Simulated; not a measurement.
**Fermi-contact shifts in LiVP2HO8**

Wanted: contact shifts and dipolar anisotropies of 7Li, 31P and 1H in paramagnetic LiVP2HO8 at 340 K.

Main program and level: unnamed code; DFT, PBEsol+U, plane-wave PAW, default files (PAW set soft_2), collinear spin, scalar-relativistic.

**1. The structure**

The structure is monoclinic, space group P2_1 (No. 4). Conventional cell: a = 4.875 Å, b = 8.012 Å, c = 7.481 Å, α = 90.00°, β = 105.04°, γ = 90.00°. Nearest to V lie 6 O at 1.77 to 2.09 Å. Nearest to P lie 4 O at 1.54 to 1.56 Å. P has 4 O at 1.51 to 1.59 Å nearest. Nearest to O lie 1 P at 1.59 Å and 1 V at 1.77 Å. Nearest to O lie 1 P at 1.54 Å and 1 V at 2.05 Å and 1 Li at 2.16 Å. Nearest to O lie 1 P at 1.55 Å and 1 Li at 2.04 Å and 1 V at 2.09 Å. Farther neighbours and most contacts between anions are not listed.

The cell is a computed entry of the Materials Project; it need not be the form that is stable at ambient conditions. The atoms were relaxed beforehand at this level of theory at fixed cell, with all moments parallel.

**2. Saturated spin state**

With all V moments parallel, the spin density at each nucleus is that of the fully magnetised paramagnet. A Hubbard U holds the open shell closer to the ion than the plain functional does, which changes how much spin reaches the ligands.

input.yaml reads:

```yaml
crystal:
  lattice:
    - [4.8747918426, 0.0, 0.0]
    - [0.0, 8.0124020024, 0.0]
    - [-1.9413142222, 0.0, 7.2247272682]
  atoms:
    - { symbol: V, position: [0.7412865728, 0.998456228, 0.2340979647], spin: 1.0 }
    - { symbol: V, position: [0.2587134272, 0.498456228, 0.7659020353], spin: 1.0 }
    - { symbol: P, position: [0.628797501, 0.6580006595, 0.4929095183] }
    - { symbol: P, position: [0.371202499, 0.1580006595, 0.5070904817] }
    - { symbol: P, position: [0.1206873439, 0.8464054379, 0.9819020004] }
    - { symbol: P, position: [0.8793126561, 0.3464054379, 0.0180979996] }
    - { symbol: O, position: [0.5982343317, 0.4384459932, 0.9039171421] }
    - { symbol: O, position: [0.7265781373, 0.827481927, 0.4360254437] }
    - { symbol: O, position: [0.5790492081, 0.175953823, 0.3834935088] }
    - { symbol: O, position: [0.5030031574, 0.5490082499, 0.3184589622] }
    - { symbol: O, position: [0.4017656683, 0.9384459932, 0.0960828579] }
    - { symbol: O, position: [0.2082990059, 0.670191249, 0.93627244] }
    - { symbol: O, position: [0.4969968426, 0.0490082499, 0.6815410378] }
    - { symbol: O, position: [0.4209507919, 0.675953823, 0.6165064912] }
    - { symbol: O, position: [0.0662193608, 0.3373675114, 0.8807627947] }
    - { symbol: O, position: [0.991672603, 0.9407278787, 0.8045111655] }
    - { symbol: O, position: [0.2734218627, 0.327481927, 0.5639745563] }
    - { symbol: O, position: [0.1024861763, 0.0569433521, 0.4041069508] }
    - { symbol: O, position: [0.008327397, 0.4407278787, 0.1954888345] }
    - { symbol: O, position: [0.9337806392, 0.8373675114, 0.1192372053] }
    - { symbol: O, position: [0.7917009941, 0.170191249, 0.06372756] }
    - { symbol: O, position: [0.8975138237, 0.5569433521, 0.5958930492] }
    - { symbol: Li, position: [0.152566352, 0.874200907, 0.6043556137] }
    - { symbol: Li, position: [0.847433648, 0.374200907, 0.3956443863] }
    - { symbol: H, position: [0.7108855169, 0.0115847832, 0.7315455155] }
    - { symbol: H, position: [0.2891144831, 0.5115847832, 0.2684544845] }
magnetization:
  spin_polarized: true
kpoints:
  mp_grid: { grid: [5, 3, 3] }
scf:
  lower_state_search: "off"
  occupations: { method: fermi_dirac, width: 0.02 }
hamiltonian:
  xc: pbesol
  hubbard: [{ species: V, l: d, u_eff: 3.25 }]
output:
  efg:
    contact_densities: true
    quadrupole_moments_barn: { V: -0.052, O: -0.02558, Li: -0.0401, H: 0.00285783 }
  forces: false
  write_density: true
  write_potential: true
  elf: true
  volumetric_format: npy
```

The run is started by

```bash
dft run input.yaml --threads 4 --pin off --max-ram 16384MiB --backend cpu --events-out ev --progress --plain --runs-dir out
```

Numbers of over 12 decimals in the logs are rounded to 6 here.

The log of the run:

```text
[a pick of lines, long numbers rounded; other set-up, energy and force rows are left out]
Functional definition: PBEsol
Crystal: 26 atoms, lattice volume = 282.189 Å³
Basis set: ecut = 420 eV, 5537 PW (Γ)
Symmetry: 2 space group operations
Magnetic group: BNS 4.7 (UNI 14), of the structure as read, at distance tolerance 6.6e-5 Å
k-points: 16 of 45 (time reversal used)
Functional: x = pbesol(κ = 0.804, μ = 0.123457), c = pbesol(β = 0.046)
SCF iter   1: F=—  HF=-18162.088726 eV  |F-HF|=—  |Δ(HF+E_count)|=         —  Δρ=7.71e-2 (↑7.71e-2 ↓5.64e-2)  dr2=7.69e1  dr2_m=7.78e-1  M=2.000 μB ∫|m|=3.853 μB  β_m=1.00  ethr=3.10e-3  ⟨swp⟩=7.1  Hψ=14908  notcnv=0  defer=143
preconditioner: auto → Kerker (q_TF=auto, 2.456 Å⁻¹)  [metal: Δε(μ)=0.014 eV  Ē_g=14.618 eV  σ=0.020 eV  W_gap=0.17  n_scr=64 (ndim 8)  ℏωp=25.2 eV  f_vac=0.031  D(μ)=6.56/eV (n_scr^D=40)]
SCF iter   2: F=—  HF=-18154.801858 eV  |F-HF|=—  |Δ(HF+E_count)|=    7.29e0  Δρ=4.14e-2 (↑4.14e-2 ↓3.41e-2)  dr2=1.56e1  dr2_m=1.98e-1  M=2.000 μB ∫|m|=3.140 μB  β_m=0.30  ethr=3.10e-3  ⟨swp⟩=3.3  Hψ=6721  notcnv=0  defer=592
preconditioner: auto → Resta (q_TF=auto, 2.456 Å⁻¹)  ε∞=3.8  [insulator: Δε(μ)=0.203 eV  Ē_g=14.979 eV  σ=0.020 eV  W_gap=0.98  n_scr=64 (ndim 8)  ℏωp=25.2 eV  f_vac=0.028  D(μ)=0.08/eV (n_scr^D=0)  ε∞_Penn≈3.8]
SCF iter   3: F=—  HF=-18152.356546 eV  |F-HF|=—  |Δ(HF+E_count)|=    2.45e0  Δρ=2.21e-2 (↑2.21e-2 ↓1.92e-2)  dr2=5.61e0  dr2_m=7.59e-2  M=2.000 μB ∫|m|=3.303 μB  β_m=0.30  ethr=3.10e-3  ⟨swp⟩=3.0  Hψ=5418  notcnv=0  defer=592
SCF iter   4: F=—  HF=-18151.557001 eV  |F-HF|=—  |Δ(HF+E_count)|=   8.00e-1  Δρ=1.25e-2 (↑1.25e-2 ↓1.19e-2)  dr2=1.14e0  dr2_m=4.90e-2  M=2.000 μB ∫|m|=3.203 μB  β_m=0.30  ethr=3.10e-3  ⟨swp⟩=2.8  Hψ=5363  notcnv=0  defer=639
SCF iter   5: F=—  HF=-18151.661233 eV  |F-HF|=—  |Δ(HF+E_count)|=   1.04e-1  Δρ=1.06e-2 (↑1.06e-2 ↓4.55e-3)  dr2=6.03e-1  dr2_m=6.24e-2  M=2.000 μB ∫|m|=2.941 μB  β_m=0.30  ethr=7.58e-4  ⟨swp⟩=3.0  Hψ=4522  notcnv=0  defer=639
SCF iter   6: F=—  HF=-18151.735683 eV  |F-HF|=—  |Δ(HF+E_count)|=   7.45e-2  Δρ=5.11e-3 (↑5.11e-3 ↓3.14e-3)  dr2=1.10e-1  dr2_m=2.90e-2  M=2.000 μB ∫|m|=2.936 μB  β_m=1.00  ethr=4.02e-4  ⟨swp⟩=2.8  Hψ=4160  notcnv=0  defer=647
SCF iter   7: F=—  HF=-18151.805620 eV  |F-HF|=—  |Δ(HF+E_count)|=   6.99e-2  Δρ=1.89e-3 (↑1.81e-3 ↓1.89e-3)  dr2=3.57e-2  dr2_m=1.59e-4  M=2.000 μB ∫|m|=2.911 μB  β_m=1.00  ethr=7.35e-5  ⟨swp⟩=3.1  Hψ=5332  notcnv=0  defer=647
SCF iter   8: F=—  HF=-18151.831376 eV  |F-HF|=—  |Δ(HF+E_count)|=   2.58e-2  Δρ=1.05e-3 (↑1.05e-3 ↓4.72e-4)  dr2=3.88e-3  dr2_m=8.95e-4  M=2.000 μB ∫|m|=2.839 μB  β_m=0.30  ethr=2.38e-5  ⟨swp⟩=2.8  Hψ=5906  notcnv=0  defer=657
SCF iter   9: F=—  HF=-18151.847681 eV  |F-HF|=—  |Δ(HF+E_count)|=   1.63e-2  Δρ=7.36e-4 (↑4.86e-4 ↓7.36e-4)  dr2=6.71e-4  dr2_m=8.25e-4  M=2.000 μB ∫|m|=2.816 μB  β_m=0.30  ethr=2.59e-6  ⟨swp⟩=2.8  Hψ=5302  notcnv=0  defer=657
SCF iter  10: F=—  HF=-18151.856185 eV  |F-HF|=—  |Δ(HF+E_count)|=   8.50e-3  Δρ=6.96e-4 (↑6.96e-4 ↓5.86e-4)  dr2=1.73e-4  dr2_m=1.02e-3  M=2.000 μB ∫|m|=2.787 μB  β_m=0.30  ethr=4.47e-7  ⟨swp⟩=2.2  Hψ=5156  notcnv=0  defer=657
[...]
SCF iter  17: F=—  HF=-18151.868099 eV  |F-HF|=—  |Δ(HF+E_count)|=   9.42e-4  Δρ=4.57e-4 (↑4.57e-4 ↓3.66e-5)  dr2=7.29e-4  dr2_m=1.30e-4  M=2.000 μB ∫|m|=2.654 μB  β_m=0.56  ethr=3.93e-9  ⟨swp⟩=3.4  Hψ=6998  notcnv=0  defer=659
SCF iter  18: F=—  HF=-18151.868173 eV  |F-HF|=—  |Δ(HF+E_count)|=   7.42e-5  Δρ=1.14e-4 (↑1.14e-4 ↓8.74e-5)  dr2=4.64e-5  dr2_m=1.20e-5  M=2.000 μB ∫|m|=2.635 μB  β_m=0.78  ethr=3.93e-9  ⟨swp⟩=3.5  Hψ=7484  notcnv=0  defer=661
SCF iter  19: F=—  HF=-18151.868251 eV  |F-HF|=—  |Δ(HF+E_count)|=   7.84e-5  Δρ=7.82e-5 (↑7.82e-5 ↓1.08e-5)  dr2=5.50e-6  dr2_m=4.50e-6  M=2.000 μB ∫|m|=2.632 μB  β_m=0.89  ethr=3.93e-9  ⟨swp⟩=2.4  Hψ=5123  notcnv=0  defer=661
SCF iter  20: F=—  HF=-18151.868300 eV  |F-HF|=—  |Δ(HF+E_count)|=   4.87e-5  Δρ=5.79e-5 (↑5.79e-5 ↓2.71e-5)  dr2=7.92e-6  dr2_m=2.46e-6  M=2.000 μB ∫|m|=2.631 μB  β_m=0.95  ethr=3.67e-9  ⟨swp⟩=2.4  Hψ=5163  notcnv=0  defer=661
SCF iter  21: F=—  HF=-18151.868329 eV  |F-HF|=—  |Δ(HF+E_count)|=   2.91e-5  Δρ=5.19e-5 (↑5.19e-5 ↓4.23e-5)  dr2=1.56e-5  dr2_m=1.04e-6  M=2.000 μB ∫|m|=2.632 μB  β_m=0.63  ethr=3.67e-9  ⟨swp⟩=2.7  Hψ=5203  notcnv=0  defer=661
SCF iter  22: F=—  HF=-18151.868344 eV  |F-HF|=—  |Δ(HF+E_count)|=   1.43e-5  Δρ=1.37e-5 (↑1.37e-5 ↓5.86e-6)  dr2=2.66e-7  dr2_m=1.65e-7  M=2.000 μB ∫|m|=2.633 μB  β_m=0.91  ethr=3.67e-9  ⟨swp⟩=2.2  Hψ=5080  notcnv=0  defer=663
SCF iter  23: F=—  HF=-18151.868346 eV  |F-HF|=—  |Δ(HF+E_count)|=   2.89e-6  Δρ=6.69e-6 (↑6.69e-6 ↓5.60e-6)  dr2=3.05e-7  dr2_m=9.89e-9  M=2.000 μB ∫|m|=2.633 μB  β_m=0.81  ethr=1.77e-10  ⟨swp⟩=3.1  Hψ=6208  notcnv=0  defer=665
iter 24 met the thresholds in force, and the SCF goes on: an eigenvalue changes by 0.08 meV, over its tolerance of 0.06 meV (output.eigenvalues, Limitations)
SCF iter  24: F=-18151.868346 eV  HF=-18151.868346 eV  |F-HF|=1.74e-9  |Δ(HF+E_count)|=   2.05e-8  Δρ=2.53e-6 (↑2.53e-6 ↓1.19e-6)  dr2=1.60e-8  dr2_m=3.84e-9  M=2.000 μB ∫|m|=2.633 μB  β_m=0.91  ethr=6.67e-11  ⟨swp⟩=13.6  Hψ=19132  notcnv=0
[...]
electrostatic potential = -619.374691 V   contact ρ = 2141.951743 e/Å³   contact ρ_s (e/Å³): all electrons -0.057709, valence -0.056354
  atom   9  O  V_zz =    +9.724852   η = 0.3881   by run symmetry: allowed   C_q = -6.0150 MHz
            electrostatic potential = -619.255455 V   contact ρ = 2142.432721 e/Å³   contact ρ_s (e/Å³): all electrons -0.028084, valence -0.035272
  atom  10  O  V_zz =   +11.655302   η = 0.5676   by run symmetry: allowed   C_q = -7.2091 MHz
            electrostatic potential = -619.115462 V   contact ρ = 2141.308344 e/Å³   contact ρ_s (e/Å³): all electrons +0.009483, valence +0.008155
  atom  11  O  V_zz =    +9.022828   η = 0.0327   by run symmetry: allowed   C_q = -5.5808 MHz
            electrostatic potential = -618.719583 V   contact ρ = 2142.736642 e/Å³   contact ρ_s (e/Å³): all electrons -0.134948, valence -0.240540
  atom  12  O  V_zz =   +10.809743   η = 0.1661   by run symmetry: allowed   C_q = -6.6861 MHz
            electrostatic potential = -619.397380 V   contact ρ = 2142.093193 e/Å³   contact ρ_s (e/Å³): all electrons -0.102847, valence -0.108165
  atom  13  O  V_zz =   +11.655302   η = 0.5676   by run symmetry: allowed   C_q = -7.2091 MHz
            electrostatic potential = -619.115462 V   contact ρ = 2141.308344 e/Å³   contact ρ_s (e/Å³): all electrons +0.009483, valence +0.008155
  atom  14  O  V_zz =    +9.724852   η = 0.3881   by run symmetry: allowed   C_q = -6.0150 MHz
            electrostatic potential = -619.255455 V   contact ρ = 2142.432721 e/Å³   contact ρ_s (e/Å³): all electrons -0.028084, valence -0.035272
  atom  15  O  V_zz =    +9.772470   η = 0.1526   by run symmetry: allowed   C_q = -6.0445 MHz
            electrostatic potential = -619.441735 V   contact ρ = 2142.952383 e/Å³   contact ρ_s (e/Å³): all electrons +0.027913, valence +0.007761
  atom  16  O  V_zz =    +8.825426   η = 0.2759   by run symmetry: allowed   C_q = -5.4587 MHz
            electrostatic potential = -619.950066 V   contact ρ = 2142.736321 e/Å³   contact ρ_s (e/Å³): all electrons +0.018583, valence +0.010380
  atom  17  O  V_zz =   +10.755048   η = 0.2450   by run symmetry: allowed   C_q = -6.6522 MHz
            electrostatic potential = -619.374691 V   contact ρ = 2141.951743 e/Å³   contact ρ_s (e/Å³): all electrons -0.057709, valence -0.056354
  atom  18  O  V_zz =   +10.176485   η = 0.1807   by run symmetry: allowed   C_q = -6.2944 MHz
            electrostatic potential = -619.094498 V   contact ρ = 2141.786684 e/Å³   contact ρ_s (e/Å³): all electrons -0.073416, valence -0.107336
  atom  19  O  V_zz =    +8.825426   η = 0.2759   by run symmetry: allowed   C_q = -5.4587 MHz
            electrostatic potential = -619.950066 V   contact ρ = 2142.736321 e/Å³   contact ρ_s (e/Å³): all electrons +0.018583, valence +0.010380
  atom  20  O  V_zz =    +9.772470   η = 0.1526   by run symmetry: allowed   C_q = -6.0445 MHz
            electrostatic potential = -619.441735 V   contact ρ = 2142.952383 e/Å³   contact ρ_s (e/Å³): all electrons +0.027913, valence +0.007761
  atom  21  O  V_zz =   +10.809743   η = 0.1661   by run symmetry: allowed   C_q = -6.6861 MHz
            electrostatic potential = -619.397380 V   contact ρ = 2142.093193 e/Å³   contact ρ_s (e/Å³): all electrons -0.102847, valence -0.108165
  atom  22  O  V_zz =   +10.176485   η = 0.1807   by run symmetry: allowed   C_q = -6.2944 MHz
            electrostatic potential = -619.094498 V   contact ρ = 2141.786684 e/Å³   contact ρ_s (e/Å³): all electrons -0.073416, valence -0.107336
  atom  23  Li V_zz =    -0.124749   η = 0.8820   by run symmetry: allowed   C_q = +0.1210 MHz
            electrostatic potential = -167.940735 V   contact ρ = 92.950144 e/Å³   contact ρ_s (e/Å³): all electrons -0.000070, valence -0.000053
  atom  24  Li V_zz =    -0.124749   η = 0.8820   by run symmetry: allowed   C_q = +0.1210 MHz
            electrostatic potential = -167.940735 V   contact ρ = 92.950144 e/Å³   contact ρ_s (e/Å³): all electrons -0.000070, valence -0.000053
  atom  25  H  V_zz =    +1.709950   η = 0.1271   by run symmetry: allowed   C_q = +0.1182 MHz
            electrostatic potential = -36.779163 V   contact ρ = 2.277521 e/Å³   contact ρ_s (e/Å³): all electrons +0.000658, valence +0.000658
  atom  26  H  V_zz =    +1.709950   η = 0.1271   by run symmetry: allowed   C_q = +0.1182 MHz
            electrostatic potential = -36.779163 V   contact ρ = 2.277521 e/Å³   contact ρ_s (e/Å³): all electrons +0.000658, valence +0.000658
--- Band table (eV; the first three rows and the last of 32) ---
  k-point 0 ↑: bands = ["-61.4435", "-61.4435", "-38.1783", "-38.1780", "-35.6421", "-35.6420", "-35.1859", "-35.1858", "-35.1499", "-35.1499", "-16.7868", "-16.5368", "-16.2907", "-16.2208", "-14.6061", "-14.5250", "-14.2528", "-13.9641", "-13.9193", "-13.8771", "-13.8638", "-13.8027", "-13.7541", "-13.7105", "-13.5374", "-13.4886", "-5.4700", "-5.0613", "-3.9453", "-3.9103", "-3.2496", "-2.8812", "-2.4717", "-2.466 [...]
  k-point 1 ↑: bands = ["-61.4435", "-61.4435", "-38.1783", "-38.1780", "-35.6421", "-35.6420", "-35.1859", "-35.1858", "-35.1499", "-35.1499", "-16.7326", "-16.5307", "-16.3775", "-16.2272", "-14.5567", "-14.5143", "-14.1871", "-13.9972", "-13.9191", "-13.9062", "-13.8803", "-13.8077", "-13.7589", "-13.7080", "-13.5550", "-13.4795", "-5.2649", "-4.9470", "-4.3457", "-4.2488", "-3.0692", "-2.7533", "-2.3833", "-2.358 [...]
  k-point 2 ↑: bands = ["-61.4435", "-61.4435", "-38.1782", "-38.1781", "-35.6421", "-35.6421", "-35.1858", "-35.1858", "-35.1499", "-35.1499", "-16.7303", "-16.6060", "-16.2739", "-16.2392", "-14.5878", "-14.5472", "-14.1439", "-13.9885", "-13.9182", "-13.8827", "-13.8625", "-13.8551", "-13.7456", "-13.7252", "-13.5279", "-13.5054", "-5.3340", "-5.1222", "-4.0302", "-4.0136", "-3.1681", "-3.0147", "-2.4092", "-2.354 [...]
  k-point 15 ↓: bands = ["-60.3612", "-60.3612", "-38.1780", "-38.1778", "-35.1158", "-35.1158", "-33.8526", "-33.8526", "-33.8097", "-33.8097", "-16.6149", "-16.5478", "-16.2733", "-16.2412", "-14.5465", "-14.4756", "-14.2907", "-14.2291", "-13.9827", "-13.9757", "-13.8627", "-13.8491", "-13.8002", "-13.7604", "-13.5537", "-13.5215", "-4.9861", "-4.9285", "-4.2717", "-4.1973", "-2.9947", "-2.9665", "-2.3988", "-2.33 [...]
Occupation matrices written to <dir>
[key lines of the parts left out:]
SCF converged after 25 iterations
Magnetization: 2.0000 μB (76.0000 up, 74.0000 down)
Free energy (F): -18151.868346 eV
Fermi energy:    4.841148 eV
```

The job ended after 73 s (4 threads of Intel Xeon Platinum 8259CL at 2.50GHz (Skylake/Cascade Lake), shared host; peak memory 1.5 GiB; 4.5 min of CPU time).

The cell holds 2.00 μB on 2 V, so S = 0.50. The contact field is B = (2μ₀/3) μB ρ_s, 7.769 T for 1 e/Å³, and A_iso = γB/(2πS) sums over all ions. The valence part leaves out the polarisation of the shells that the files keep in the core (H has none; for Li and Na most or all inner electrons count as valence):

```csv
site,atom,atoms in cell,links to V,field (T),valence part (T),A_iso (MHz)
Li,23,2,2 V through links of 96 to 103° (3),-5.4e-4,-4.1e-4,-0.0179
P(1),3,2,"3 V through links of 131° (1), 150° (1) and 162° (1)",0.402,0.395,13.9
P(2),5,2,"3 V through links of 135° (1), 153° (1) and 168° (1)",1.04,1.02,35.9
H,25,2,no V linked through a nearest anion,0.00511,0.00511,0.435
O(1),7,2,bonded to 1 V at 1.77 Å,-1.05,-1.87,12.1
O(2),8,2,bonded to 1 V at 2.05 Å,-0.448,-0.438,5.18
O(3),9,2,bonded to 1 V at 2.09 Å,-0.218,-0.274,2.52
O(4),10,2,no V within 3.2 Å,0.0737,0.0634,-0.851
O(5),12,2,bonded to 1 V at 1.93 Å,-0.799,-0.840,9.23
O(6),15,2,bonded to 1 V at 1.92 Å,0.217,0.0603,-2.50
O(7),16,2,no V within 3.2 Å,0.144,0.0806,-1.67
O(8),18,2,bonded to 1 V at 1.94 Å,-0.570,-0.834,6.59
```

Spin density in the bc plane at fractional x = 0.121, with atoms of P and O and Li within 0.2 Å of it.

Ten even steps from '_' (-0.03 e/Å³) to '@' (0.17 e/Å³), each cell a mean:
```
............................::::............
..............____..::::....____............
............::..__..--++--..................
..................::++@@==::................
................--++==++--::::..............
..............::--**==..::::::..............
................::::::::::::................
....................::::::..................
............................................
............................................
............................................
____........................................
..__........................................
............................................
............................................
............................................
............................................
............................................
............................................
............................::::............
```
Columns run along b (8.0 Å), rows up along c (7.5 Å). Atoms in or near the plane, at fractional coordinates: P at (0.85, 0.98), O at (0.06, 0.40), Li at (0.87, 0.60).

[end of part 1 of 2]

[Logs are printed without paths, hosts, clocks, repeated set-up lines and the standing remarks that a program may print on its own settings, such as how far it seeks lower states.]

[Hosts, paths, dates, database ids (printed as entryN), source tags and the programs' standing remarks are cut or masked in the printed files.]
